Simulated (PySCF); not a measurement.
In(OH)2(NH2) (H4InNO2), SMILES [OH][In]([NH2])[OH]. Geometry: B3LYP-D3(BJ)/def2-SVP. The def2 effective core potentials stand for the cores of In; spin–orbit coupling is left out. The values are those of a single conformer.

Computed equilibrium geometry at B3LYP-D3(BJ)/def2-SVP (PySCF confirms it by a frequency run) as bond lengths and angles (one conformer of several):
Atoms: In1 O2 H3 O4 H5 N6 H7 H8. Bonded distances (Å): In1–O2 2.012, In1–O4 2.004, In1–N6 2.046, O2–H3 0.967, O4–H5 0.968, N6–H7 1.021, N6–H8 1.020. Bond angles (°): O2–In1–O4 113.7, O2–In1–N6 125.7, O4–In1–N6 120.2, In1–O2–H3 112.1, In1–O4–H5 110.5, In1–N6–H7 112.2, In1–N6–H8 113.9, H7–N6–H8 107.6.
Charge 0, spin multiplicity 1.
